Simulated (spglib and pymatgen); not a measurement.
```cif
data_Mn12Rb8S16
_chemical_formula_sum 'Rb8 Mn12 S16'
_space_group_name_H-M_alt 'Ibam'
_space_group_IT_number 72
_space_group_name_Hall '-I 2 2c'
_cell_length_a 6.00732
_cell_length_b 11.33949
_cell_length_c 13.74677
_cell_angle_alpha 90.000
_cell_angle_beta 90.000
_cell_angle_gamma 90.000
loop_
_space_group_symop_operation_xyz
  'x, y, z'
  '-x, -y, -z'
  '-x, -y, z'
  'x, y, -z'
  'x, -y, -z+1/2'
  '-x, y, z+1/2'
  '-x, y, -z+1/2'
  'x, -y, z+1/2'
  'x+1/2, y+1/2, z+1/2'
  '-x+1/2, -y+1/2, -z+1/2'
  '-x+1/2, -y+1/2, z+1/2'
  'x+1/2, y+1/2, -z+1/2'
  'x+1/2, -y+1/2, -z'
  '-x+1/2, y+1/2, z'
  '-x+1/2, y+1/2, -z'
  'x+1/2, -y+1/2, z'
loop_
_atom_site_label
_atom_site_type_symbol
_atom_site_symmetry_multiplicity
_atom_site_Wyckoff_symbol
_atom_site_fract_x
_atom_site_fract_y
_atom_site_fract_z
_atom_site_occupancy
Rb1 Rb 8 j 0.23773 0.12045 0.00000 1
Mn1 Mn 4 b 0.00000 0.50000 0.25000 1
Mn2 Mn 8 g 0.00000 0.22260 0.25000 1
S1 S 16 k 0.21787 0.36558 0.14888 1
```

Decompose the zone-centre vibrations into irreducible representations and say which are IR or Raman active.

Point group mmm, 18 atoms in the primitive cell, 54 modes. Γ = 6Ag + 8B1g + 6B2g + 7B3g + 5Au + 7B1u + 7B2u + 8B3u. Acoustic: B1u + B2u + B3u. IR active: 6B1u + 6B2u + 7B3u. Raman active: 6Ag + 8B1g + 6B2g + 7B3g. Silent: 5Au. (Labels as in phonopy's character tables, standard setting.)

Structure: Materials Project mp-1105776, relaxed with DFT. Worked out with spglib and pymatgen to 0.01 Å.
